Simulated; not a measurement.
# How many bands does the GW gap of Ti2CO2 (MXene monolayer) need?

How do accuracy and time trade against each other in G0W0 on Ti2CO2 (MXene monolayer)?

Method: G0W0 on PBE, plane waves, PAW; PAW set soft_1.

## (1) Starting point

The cell holds 5 atoms: 1 C, 2 Ti and 2 O. Cell: a = 3.010 Å, b = 3.010 Å, c = 32.100 Å, α = 90.0°, β = 90.0°, γ = 120.0°. It derives from C1O2Ti2. Vacuum lies along c.

The structure was relaxed with PBE-D3(BJ). The runs that relaxed it are not among those shown. The Coulomb interaction is cut off across the vacuum.

## (2) 133 empty bands, screening to 38 eV

G0W0 replaces the xc potential by the self-energy, built once from these orbitals. Only a window of levels is corrected, while the sums run over the empty bands that the input names. This step takes PAW set soft_1 files.

input.yaml

```yaml
crystal:
  lattice:
    - [3.0102786334, 0.0, 0.0]
    - [-1.5051393167, 2.606977769, 0.0]
    - [0.0, 0.0, 32.1]
  atoms:
    - { symbol: C, position: [0.0, 0.0, 0.5] }
    - { symbol: Ti, position: [0.3333333333, 0.6666666667, 0.5405404827] }
    - { symbol: Ti, position: [0.6666666667, 0.3333333333, 0.4594595173] }
    - { symbol: O, position: [0.6666666667, 0.3333333333, 0.5690138949] }
    - { symbol: O, position: [0.3333333333, 0.6666666667, 0.4309861051] }
  periodic: [true, true, false]
kpoints:
  mp_grid: { grid: [9, 9, 1] }
hamiltonian:
  xc: pbe
  pseudopotentials: { kind: paw, paw: { folder: soft_1 } }
scf:
  occupations: { method: fixed }
gw:
  n_empty_bands: 133
  ecut_chi: 38
  qp_bands: [v2, c2]
  qp_kpoints: band_edges
  screening: { model: contour_deformation }
```

Started as:

```sh
$ dft run input.yaml --threads 3 --pin off --max-ram 92160MiB --backend cuda --events-out ev --progress --plain --runs-dir out --devices 1 --max-vram 13GiB
```

Numbers of over 12 decimals in the logs are rounded to 6 here.

What it wrote:

```text
GPUs: using 1 of 1 available (devices: 1).
Engine: dft, x86_64-unknown-linux-gnu
Pseudopotentials: kind: paw
Pseudopotential: C, paw, valence charge 4, recommended cutoff 420 eV (normal), soft_1/C.paw
Pseudopotential: Ti, paw, valence charge 12, recommended cutoff 420 eV (normal), soft_1/Ti.paw
Pseudopotential: O, paw, valence charge 6, recommended cutoff 420 eV (normal), soft_1/O.paw
Functional definition: PBE
  parameter kappa = 0.804
  parameter beta = 0.066725
  exchange = pbe_x(kappa = kappa, mu = beta*pi^2/3)
  correlation = pbe_c(beta = beta)
device memory: the entry about to start is reckoned to put 1.6 GiB on a device that reports 28.5 GiB free (of which the cap on the GPU budget leaves the run 13.0 GiB)
GPU FFT provider: cuFFT
GPU libraries: cuBLAS 13.8.2, cuFFT 12.4.0, cuSOLVER 12.3.4
Crystal: 5 atoms, lattice volume = 251.912 Å³
Basis set: ecut = 420 eV, 4763 PW (Γ)
Bands: 25, of which v1, the nominal top of the filled ones, is band 20 counted from 1 (19 counted from 0)
Symmetry: 12 space group operations
Space group: P-3m1 (ITA 164), of the structure as read, at distance tolerance 6.3e-5 Å
k-points: 12 of 81
Non-local potential: C, projectors of the file, l = 0: 2, l = 1: 2, l = 2: 1
Non-local potential: Ti, projectors of the file, l = 0: 3, l = 1: 2, l = 2: 3, l = 3: 1
Non-local potential: O, projectors of the file, l = 0: 2, l = 1: 2, l = 2: 1
PAW form: soft (Blöchl's): semilocal exchange-correlation on the pseudo side does not see the compensation charge
PAW one-centre angular grid: C, 110 points (default); XC on 64 Gauss nodes
PAW one-centre angular grid: Ti, 590 points (default); XC on 64 Gauss nodes
PAW one-centre angular grid: O, 110 points (default); XC on 64 Gauss nodes
Initial density: superposition of atomic densities (neutral atoms: chi_scale 0, normalization atom)
Initial wavefunctions: pseudopotential atomic-orbital guess
GPU buffer pool allocated for 124416 grid points (all kernels)
GPU transforms: local potential and band sums: pruned to the plane-wave sphere, on 24×24×216
Functional: x = pbe(κ = 0.804, μ = 0.219515), c = pbe(β = 0.066725)
SCF iter   1: F=—  HF=-6397.639068 eV  |F-HF|=—  |Δ(HF+E_count)|=         —  Δρ=1.02e-1  dr2=3.09e1  ethr=3.10e-3  ⟨swp⟩=6.2  Hψ=1732  notcnv=0  defer=27
preconditioner: auto → Resta (q_TF=auto, 2.008 Å⁻¹)  ε∞=2.0  [insulator: Δε(μ)=2.846 eV  Ē_g=11.228 eV  n_scr=20 (ndim 8)  ℏωp=11.5 eV  f_vac=0.753  ε∞_Penn≈2.0  vacuum switching on, ρ_ref=9.1e-3 e/Å³]
SCF iter   2: F=—  HF=-6394.822646 eV  |F-HF|=—  |Δ(HF+E_count)|=    2.82e0  Δρ=1.15e-1  dr2=3.65e1  ethr=3.10e-3  ⟨swp⟩=6.1  Hψ=1135  notcnv=0  defer=29
SCF iter   3: F=—  HF=-6390.810760 eV  |F-HF|=—  |Δ(HF+E_count)|=    4.01e0  Δρ=2.64e-2  dr2=2.08e0  ethr=3.10e-3  ⟨swp⟩=4.3  Hψ=898  notcnv=0  defer=34
SCF iter   4: F=—  HF=-6390.458334 eV  |F-HF|=—  |Δ(HF+E_count)|=   3.52e-1  Δρ=1.17e-2  dr2=3.17e-1  ethr=3.10e-3  ⟨swp⟩=3.0  Hψ=565  notcnv=0  defer=26
SCF iter   5: F=—  HF=-6390.453335 eV  |F-HF|=—  |Δ(HF+E_count)|=   5.00e-3  Δρ=8.77e-3  dr2=1.93e-1  ethr=7.93e-4  ⟨swp⟩=3.5  Hψ=686  notcnv=0  defer=32
SCF iter   6: F=—  HF=-6390.427175 eV  |F-HF|=—  |Δ(HF+E_count)|=   2.62e-2  Δρ=5.29e-3  dr2=7.22e-2  ethr=4.82e-4  ⟨swp⟩=3.1  Hψ=460  notcnv=0  defer=34
SCF iter   7: F=—  HF=-6390.418755 eV  |F-HF|=—  |Δ(HF+E_count)|=   8.42e-3  Δρ=4.66e-4  dr2=3.47e-4  ethr=1.80e-4  ⟨swp⟩=3.4  Hψ=690  notcnv=0  defer=32
SCF iter   8: F=—  HF=-6390.418453 eV  |F-HF|=—  |Δ(HF+E_count)|=   3.02e-4  Δρ=2.04e-4  dr2=8.55e-5  ethr=8.68e-7  ⟨swp⟩=3.4  Hψ=704  notcnv=0  defer=35
SCF iter   9: F=—  HF=-6390.418445 eV  |F-HF|=—  |Δ(HF+E_count)|=   8.15e-6  Δρ=6.78e-5  dr2=1.20e-5  ethr=2.14e-7  ⟨swp⟩=3.0  Hψ=507  notcnv=0  defer=34
SCF iter  10: F=—  HF=-6390.418443 eV  |F-HF|=—  |Δ(HF+E_count)|=   1.82e-6  Δρ=2.01e-5  dr2=1.60e-6  ethr=3.01e-8  ⟨swp⟩=3.4  Hψ=635  notcnv=0  defer=34
SCF iter  11: F=—  HF=-6390.418443 eV  |F-HF|=—  |Δ(HF+E_count)|=   2.39e-7  Δρ=1.02e-5  dr2=2.53e-7  ethr=4.00e-9  ⟨swp⟩=3.1  Hψ=506  notcnv=0  defer=34
SCF iter  12: F=-6390.418442 eV  HF=-6390.418442 eV  |F-HF|=1.45e-8  |Δ(HF+E_count)|=   4.56e-8  Δρ=2.61e-6  dr2=1.59e-8  ethr=2.50e-10  ⟨swp⟩=14.5  Hψ=1520  notcnv=0
SCF 1 converged in 12 iterations: F = -6390.418442 eV  dr2 = 1.59e-8
  greatest PAW one-centre occupation: 0.999 electrons in one spin orbital (limit 2), on the Ti atom at site 2 (counted from 0), in its partial waves of l = 0
device memory: the entry about to start is reckoned to put 1.7 GiB (of the 1.8 GiB reckoned in all, the device holds 0.1 GiB already) on a device that reports 28.4 GiB free (of which the cap on the GPU budget leaves the run 12.9 GiB)
NSCF: frozen V_eff on 12 k-points, pencils in batches of 32, up to order 100
the band table was solved once the SCF had ended and its energy, with any forces and stress, was formed, with the checks that follow a solve (1995 applications of the Hamiltonian). They found nothing against the state; the energy, forces and stress were not computed again (output.eigenvalues in the input reference)
device memory: the entry about to start is reckoned to put 4.1 GiB on a device that reports 23.5 GiB free (of which the cap on the GPU budget leaves the run 13.0 GiB)
NSCF: frozen V_eff on 12 k-points
G₀W₀ screening: q 1/12
[... further progress lines ...]
device memory: the entry about to start is reckoned to put 0.8 GiB on a device that reports 33.4 GiB free (of which the cap on the GPU budget leaves the run 13.0 GiB)
NSCF: frozen V_eff on 1 k-points
SCF converged after 12 iterations
Free energy (F): -6390.418442 eV
Harris-Foulkes:  -6390.418442 eV  (|F-HF|=1.45e-8)
Internal energy: -6390.418442 eV  (E = F + TS)
E sigma→0 (E₀):  -6390.418442 eV
Fermi energy:    -5.833726 eV
--- Per-component energies (eV) ---
  E_band       = -1036.438929
  E_kinetic    = 982.901219
  E_local      = -115667.134089  (includes V_loc(G=0)·N_el)
  E_nonlocal   = 244.545866
  E_hartree    = 57186.806507
  E_xc         = -424.967646
  E_vxc        = -534.898657  (∫ρ·V_xc dr)
  E_paw        = -2505.616148  (= ΣΔE_a)
  E_vpaw       = -435.466302  (= ΣTr[D̂ρ^β])
  E_aug_tail   = 0.001439  (compensation charges beyond the density's cutoff)
  E_ewald      = 53793.044409
  E_smearing   = -0.000000  (= −TS)
  E_closure    = -0.000000  (closes the sum)
  Σ components = -6390.418442   (vs F -6390.418442, Δ=0.00e0)
--- Band table (eV; the first three rows and the last of 12) ---
  k-point 0: bands = [... 16 lower, -10.3483, -6.9723, -5.8337, -5.8337, -5.1737, -5.1737, -4.3454, -4.3454, ... 1 higher]
  k-point 1: bands = [... 16 lower, -10.0580, -6.9806, -6.7970, -6.5100, -5.0259, -4.5781, -4.3487, -4.2139, ... 1 higher]
  k-point 2: bands = [... 16 lower, -9.7347, -8.4593, -7.1563, -7.0767, -5.2124, -4.4010, -4.0480, -3.5434, ... 1 higher]
  k-point 11: bands = [... 16 lower, -9.9218, -9.0071, -8.7019, -8.7019, -4.6455, -4.2169, -4.2169, -3.3944, ... 1 higher]
--- G₀W₀: contour deformation, 8 samples at zero and on the imaginary axis and 3 off it, 81 q-points, 133 empty bands' worth ---
  eigenvalues of the whole cell's RPA ε∞ on this k-mesh (on a slab, of 1 + 4πα/V) = 1.1653, 7.6875, 7.6875; static W/v taken at q = 0 is 0.341738
  bands read: the sum over 153 bands ends inside a degenerate multiplet in 1 slot, whose members it reads at an even weight; the widest, k=0: bands 153 to 154 (counted from 1) at 1/2 each
  gw.qp_kpoints: band_edges: 10 of 12 stored k-points solved, in 1 pass; an edge of the gap read off the rows below is read off those points alone
    valence top: of the k-points left out ik 9 came nearest to being solved in a further pass, in band 20 (counted from 1, as in the quasiparticle table): it holds the edge there only if its correction is more favourable than any solved in that band by at least 2.097 eV; those differ by 0.455 eV
    conduction bottom: of the k-points left out ik 9 came nearest to being solved in a further pass, in band 21 (counted from 1, as in the quasiparticle table): it holds the edge there only if its correction is more favourable than any solved in that band by at least 0.545 eV; those differ by 0.225 eV
  `?` marks the rows in doubt; gw_qp.tsv's column doubts and the gw_qp event give each row's grounds
    ik  band        ε_KS         Σx   Σc(E_QP)       V_xc       Z   E_QP_lin       E_QP  E_QP is
     0    19     -5.8337   -19.3237     1.4784   -18.4293  0.6642    -5.2746    -5.2498  root
     0    20     -5.8337   -19.3237     1.4784   -18.4293  0.6642    -5.2746    -5.2498  root
     0    21     -5.1737   -13.9949    -5.6054   -21.1786  0.6378    -3.6046    -3.5954  root ?
     0    22     -5.1737   -13.9949    -5.6054   -21.1786  0.6378    -3.6046    -3.5954  root ?
     1    19     -6.7970   -20.4047     2.8081   -17.8713  0.6544    -6.5297    -6.5223  root
     1    20     -6.5100   -18.6879     0.8515   -18.5515  0.6554    -5.8303    -5.7950  root
     1    21     -5.0259   -13.9179    -5.4670   -20.8768  0.6353    -3.5636    -3.5340  root
     1    22     -4.5781   -14.1388    -5.7257   -21.3780  0.6227    -3.0856    -3.0645  root
     2    19     -7.1563   -18.8024     1.4056   -18.0363  0.6490    -6.5485    -6.5168  root
     2    20     -7.0767   -20.9724     2.6750   -18.6860  0.6487    -6.7018    -6.6880  root
     2    21     -5.2124   -14.1682    -4.9182   -20.5053  0.6396    -3.8544    -3.7935  root
     2    22     -4.4010   -13.7744    -6.6567   -22.0504  0.6169    -2.7573    -2.7817  root
     3    19     -7.6566   -20.6384     2.7925   -18.2337  0.6410    -7.2831    -7.2688  root
     3    20     -7.4034   -19.0455     1.8885   -17.7041  0.6490    -6.8813    -6.8563  root
     3    21     -5.3799   -14.2136    -4.5839   -20.1555  0.6429    -4.1062    -4.0218  root
     3    22     -4.1062   -13.8102    -7.0303   -22.4943  0.6102    -2.4098    -2.4523  root
     4    19     -7.7355   -20.6693     3.0832   -17.8804  0.6434    -7.4504    -7.4413  root
     4    20     -7.3721   -19.3925     2.2486   -17.6048  0.6518    -6.9297    -6.9111  root
     4    21     -5.5138   -14.2256    -4.2702   -19.9503  0.6453    -4.2843    -4.0593  root ?
     4    22     -4.2160   -13.5519    -6.7106   -21.8114  0.6116    -2.6578    -2.6671  root
     5    19     -7.3011   -18.6294     1.2569   -18.0301  0.6459    -6.6773    -6.6436  root
     5    20     -6.8732   -21.2276     2.8754   -18.6926  0.6515    -6.5437    -6.5329  root
     5    21     -5.0872   -13.7059    -5.7324   -20.9637  0.6346    -3.5766    -3.5616  root
     5    22     -4.4093   -13.8664    -6.0266   -21.4076  0.6114    -2.9248    -2.8947  root
     6    19     -7.8300   -18.9137     1.8684   -17.6051  0.6391    -7.2971    -7.2702  root
     6    20     -7.4493   -21.1724     2.9024   -18.6437  0.6426    -7.0891    -7.0756  root
     6    21     -5.0916   -13.8723    -5.3685   -20.7098  0.6352    -3.6615    -3.6226  root
[...]
7    22     -4.1406   -13.6868    -6.7216   -21.9800  0.6163    -2.5430    -2.5689  root
     8    19     -7.9155   -19.8403     2.6116   -17.6286  0.6400    -7.5308    -7.5156  root
     8    20     -7.8337   -21.1311     3.2828   -18.1081  0.6423    -7.5810    -7.5739  root
     8    21     -5.1712   -13.9242    -4.9316   -20.2475  0.6377    -3.8495    -3.7794  root
     8    22     -4.2405   -13.5496    -6.7547   -21.8788  0.6239    -2.6210    -2.6661  root
    11    19     -8.7019   -22.5234     3.8791   -18.9080  0.6188    -8.4458    -8.4381  root
    11    20     -8.7019   -22.5234     3.8791   -18.9080  0.6188    -8.4458    -8.4381  root
    11    21     -4.6455   -13.8319    -6.3324   -21.7473  0.6248    -3.0472    -3.0626  root ?
    11    22     -4.2169   -13.2299    -7.0407   -21.8760  0.6127    -2.5805    -2.6115  root
```

The job ended after 23 s (1 × NVIDIA H100 80GB HBM3 (shared by 6 runs) with 3 threads of AMD EPYC 7R13 (Zen 3), shared host; peak memory 1.3 GiB; 36 s of CPU time).

In the SCF lines HF is the Harris–Foulkes energy and dr2 the Hartree energy of the density residual, in eV; the loop may stop once dr2 is under the threshold and the program's other checks hold. Hψ counts applications of the Hamiltonian.

This step gave:

- bands summed: 153
- plane waves in the screening matrix: 159
- q-points in the mesh: 81
- G0W0 gap on the mesh: 1.191 eV
- k of the valence top: 0, 0, 0
- k of the conduction bottom: 0, 0.4444, 0
- starting gap on the mesh: 0.3199 eV
- Z at the valence top: 0.6642
- Z at the conduction bottom: 0.6453
- least direct G0W0 gap on the computed points: 1.654 eV

The gap on the mesh goes from 0.32 eV to 1.19 eV, a correction of +0.87 eV. The program marks an edge row as in doubt. Between the two edge states, bare exchange in place of the xc potential would open the gap by 6.62 eV, and correlation takes back 5.75 eV.

## (3) 335 empty bands, screening to 70 eV

Bands and screening cutoff are moved together, since each hides the error of the other.

Changes to input.yaml since step 2:

```diff
@@ -19,5 +19,6 @@
   occupations: { method: fixed }
+  convergence: { dr2_threshold: 1.0e-10 }
 gw:
-  n_empty_bands: 133
-  ecut_chi: 38
+  n_empty_bands: 335
+  ecut_chi: 70.0
   qp_bands: [v2, c2]
```

What it wrote:

```text
GPUs: using 1 of 1 available (devices: 1).
[...]
GPU FFT provider: cuFFT
GPU libraries: cuBLAS 13.8.2, cuFFT 12.4.0, cuSOLVER 12.3.4
Crystal: 5 atoms, lattice volume = 251.912 Å³
Basis set: ecut = 420 eV, 4763 PW (Γ)
Bands: 25, of which v1, the nominal top of the filled ones, is band 20 counted from 1 (19 counted from 0)
[... 1 set-up line left out ...]
[...]
k-points: 12 of 81
[...]
GPU buffer pool allocated for 124416 grid points (all kernels)
[...]
SCF iter   1: F=—  HF=-6397.639068 eV  |F-HF|=—  |Δ(HF+E_count)|=         —  Δρ=1.02e-1  dr2=3.09e1  ethr=3.10e-3  ⟨swp⟩=6.2  Hψ=1732  notcnv=0  defer=27
[...]
SCF iter  14: F=-6390.418442 eV  HF=-6390.418442 eV  |F-HF|=6.37e-12  |Δ(HF+E_count)|=  7.09e-11  Δρ=1.19e-7  dr2=2.62e-11  ethr=1.00e-12  ⟨swp⟩=15.2  Hψ=1570  notcnv=0
SCF 1 converged in 14 iterations: F = -6390.418442 eV  dr2 = 2.62e-11
[...]
NSCF: frozen V_eff on 12 k-points, pencils in batches of 32, up to order 100
[...]
NSCF: frozen V_eff on 12 k-points
G₀W₀ screening: q 1/12
[... further progress lines ...]
[...]
SCF converged after 14 iterations
Free energy (F): -6390.418442 eV
[...]
Internal energy: -6390.418442 eV  (E = F + TS)
E sigma→0 (E₀):  -6390.418442 eV
Fermi energy:    -5.833643 eV
[...]
--- Band table (eV; the first three rows and the last of 12) ---
  k-point 0: bands = [... 16 lower, -10.3483, -6.9723, -5.8336, -5.8336, -5.1737, -5.1737, -4.3454, -4.3454, ... 1 higher]
[...]
1    20     -6.5100   -18.6879     0.5227   -18.5515  0.6480    -6.1361    -6.1236  root
     1    21     -5.0259   -13.9180    -5.7428   -20.8768  0.6278    -3.9409    -3.8098  root ?
     1    22     -4.5780   -14.1389    -6.0273   -21.3781  0.6151    -3.4792    -3.3661  root ?
     2    19     -7.1563   -18.8023     1.0758   -18.0363  0.6421    -6.8555    -6.8464  root
     2    20     -7.0766   -20.9723     2.4686   -18.6860  0.6410    -6.8978    -6.8943  root
     2    21     -5.2124   -14.1683    -5.1619   -20.5053  0.6322    -4.1882    -4.0373  root ?
     2    22     -4.4009   -13.7745    -6.9874   -22.0504  0.6096    -3.1937    -3.1123  root
     3    19     -7.6565   -20.6384     2.5650   -18.2337  0.6337    -7.4990    -7.4963  root
[...]
3    21     -5.3799   -14.2136    -4.7992   -20.1555  0.6356    -4.4073    -4.2371  root ?
[...]
4    21     -5.5138   -14.2256    -4.5432   -19.9503  0.6380    -4.5696    -4.3323  root ?
[...]
5    21     -5.0871   -13.7059    -6.0175   -20.9638  0.6274    -3.9683    -3.8468  root ?
     5    22     -4.4092   -13.8665    -6.3214   -21.4077  0.6067    -3.3053    -3.1894  root ?
[...]
6    21     -5.0915   -13.8723    -5.6342   -20.7098  0.6279    -4.0242    -3.8882  root ?
[...]
7    21     -5.1398   -13.8717    -5.2845   -20.3199  0.6299    -4.1299    -3.9762  root ?
[...]
8    21     -5.1711   -13.9242    -5.1676   -20.2475  0.6304    -4.1747    -4.0154  root ?
[...]
11    19     -8.7018   -22.5233     3.7289   -18.9080  0.6114    -8.5899    -8.5882  root
    11    20     -8.7018   -22.5233     3.7289   -18.9080  0.6114    -8.5899    -8.5882  root
    11    21     -4.6455   -13.8319    -6.6275   -21.7473  0.6172    -3.4464    -3.3577  root
    11    22     -4.2169   -13.2300    -7.3721   -21.8761  0.6049    -3.0218    -2.9429  root
```

It took 43 s on 1 × NVIDIA H100 80GB HBM3 (shared by 6 runs) with 3 threads; peak memory 1.8 GiB.

Numbers from this step:

* bands summed: 355
* plane waves in the screening matrix: 319
* q-points in the mesh: 81
* G0W0 gap on the mesh: 1.197 eV
* k of the valence top: 0, 0, 0
* k of the conduction bottom: 0, 0.4444, 0
* starting gap on the mesh: 0.3199 eV
* Z at the valence top: 0.6560
* Z at the conduction bottom: 0.6380
* least direct G0W0 gap on the computed points: 1.622 eV

Against the run with 9×9×1 mesh, 133 empty bands, screening to 38 eV, PAW set soft_1 files, the gap moves by +0.006 eV.

## (4) Convergence and cost

Times are wall times on 1 × NVIDIA H100 80GB HBM3 (shared by 6 runs) with 3 threads of AMD EPYC 7R13 (Zen 3), shared host, good to a factor of about two.

| mesh | files | frequency | bands summed | cutoff (eV) | start (eV) | G0W0 (eV) | time | host memory (GiB) |
| --- | --- | --- | --- | --- | --- | --- | --- | --- |
| 9×9×1 | PAW set soft_1 | contour deformation | 153 | 38 | 0.320 | 1.191 | 23 s | 1.3 |
| 9×9×1 | PAW set soft_1 | contour deformation | 355 | 70 | 0.320 | 1.197 | 43 s | 1.8 |

The parts of the quasiparticle energy at the two band edges (eV; QP = start + Σx + Σc − Vxc):

| run | edge | start | Σx | Σc | Vxc | Z | QP |
| --- | --- | --- | --- | --- | --- | --- | --- |
| 153 bands | valence top | -5.83 | -19.32 | 1.48 | -18.43 | 0.66 | -5.25 |
| 153 bands | conduction bottom | -5.51 | -14.23 | -4.27 | -19.95 | 0.65 | -4.06 |
| 355 bands | valence top | -5.83 | -19.32 | 1.20 | -18.43 | 0.66 | -5.53 |
| 355 bands | conduction bottom | -5.51 | -14.23 | -4.54 | -19.95 | 0.64 | -4.33 |

## (5) Results

```json
{"153 bands, 38 eV": "1.191 eV", "355 bands, 70 eV": "1.197 eV", "mesh and start": "9×9×1, PBE"}
```

From 153 to 355 bands the gap moves by +0.01 eV. Σc changes by −0.28 eV at the valence top and −0.27 eV at the conduction bottom, so the levels themselves move more than the gap between them. The mesh in the plane is coarse for a sheet; gap and any exciton binding can still move on denser ones. The program marks a band-edge row as in doubt, so the gap is less sure than its digits.

[Paths, hosts, dates, memory and timing lines, banners, echoed tables and standing remarks are left out of the program output.]

[Logs are printed without paths, hosts, clocks, repeated set-up lines and the standing remarks that a program may print on its own settings, such as how far it seeks lower states.]

[Runs of the session that timed out or met a known fault of the program may be left out.]

[Cells called generated may have been cut or substituted from an entry of the Crystallography Open Database or the Materials Project.]

[Hosts, paths, dates, database ids (printed as entryN), source tags and the programs' standing remarks are cut or masked in the printed files.]
